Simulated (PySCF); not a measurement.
Gas-phase reaction: 2 Ca + 3 O + HCHO (formaldehyde) → 2 CaOH + CO₂

Computed with PySCF (xtb for GFN2) and rigid-rotor harmonic-oscillator thermochemistry at 1 bar. The comparison is the NASA 1993 polynomial table, which mixes measured and estimated data. † marks an energy on the PBE0/def2-TZVP geometry and frequencies; other levels use their own. MP2 and CCSD(T) freeze the core. 6-31G* has spherical d functions here. Open shells (unrestricted): O (multiplicity 3), CaOH (multiplicity 2); the rest are closed-shell singlets. GFN2 has no spin-polarisation term. Spin-orbit splitting is ignored; it lowers the true energy and changes the entropy of O. For Ca the outer core is correlated in a valence basis, which is rough. MP2 isn't extrapolated to the basis-set limit. CCSD(T) isn't extrapolated to the basis-set limit. The table's entry may be an old estimate for CaOH (not checked at source).

```json
[
 {"level": "table", "ΔH°(298 K), kJ": "-1775.8"},
 {"level": "CCSD(T)/def2-SVP†", "ΔH°(298 K), kJ": "-1569.0"},
 {"level": "CCSD(T)/def2-TZVPP†", "ΔH°(298 K), kJ": "-1631.9"},
 {"level": "GFN2-xTB", "ΔH°(298 K), kJ": "?"},
 {"level": "HF/6-31G*", "ΔH°(298 K), kJ": "-911.0"},
 {"level": "HF/def2-TZVP†", "ΔH°(298 K), kJ": "?"},
 {"level": "MP2/def2-TZVPP†", "ΔH°(298 K), kJ": "-1787.6"},
 {"level": "PBE/def2-SVP", "ΔH°(298 K), kJ": "?"},
 {"level": "PBE/def2-TZVP†", "ΔH°(298 K), kJ": "-1883.8"},
 {"level": "PBE0/def2-SVP†", "ΔH°(298 K), kJ": "?"},
 {"level": "PBE0/def2-TZVP", "ΔH°(298 K), kJ": "-1752.7"},
 {"level": "ωB97X-V/def2-TZVP†", "ΔH°(298 K), kJ": "-1764.0"}
]
```

Task: What belongs in the gaps?

Result: 
- GFN2-xTB, ΔH°(298 K), kJ: -2945.1
- HF/def2-TZVP†, ΔH°(298 K), kJ: -1075.1
- PBE/def2-SVP, ΔH°(298 K), kJ: -1916.2
- PBE0/def2-SVP†, ΔH°(298 K), kJ: -1772.2
